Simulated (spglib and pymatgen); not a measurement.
## Gd2CF2 in P-3m1

```cif
data_CF2Gd2
_chemical_formula_sum 'Gd2 C1 F2'
_space_group_name_H-M_alt 'P-3m1'
_space_group_IT_number 164
_space_group_name_Hall '-P 3 2"'
_cell_length_a 3.71975
_cell_length_b 3.71975
_cell_length_c 6.44000
_cell_angle_alpha 90.000
_cell_angle_beta 90.000
_cell_angle_gamma 120.000
loop_
_atom_site_label
_atom_site_type_symbol
_atom_site_symmetry_multiplicity
_atom_site_Wyckoff_symbol
_atom_site_fract_x
_atom_site_fract_y
_atom_site_fract_z
_atom_site_occupancy
Gd1 Gd 2 d 0.33333 0.66667 0.21453 1
C1 C 1 a 0.00000 0.00000 0.00000 1
F1 F 2 d 0.66667 0.33333 0.38743 1
```

**Question.** How many optical modes are there at Γ, of which symmetry, and which show in IR and Raman spectra?

**Answer.** Point group -3m, 5 atoms in the primitive cell, 15 modes. Γ = 2A1g + 2Eg + 3A2u + 3Eu. Acoustic: A2u + Eu. IR active: 2A2u + 2Eu. Raman active: 2A1g + 2Eg. Silent: none. (Labels as in phonopy's character tables, standard setting.)

The structure is the DFT-relaxed one (GGA, GGA+U or r2SCAN) of Materials Project entry mp-8301. (spglib and pymatgen; tolerance 0.01 Å.)
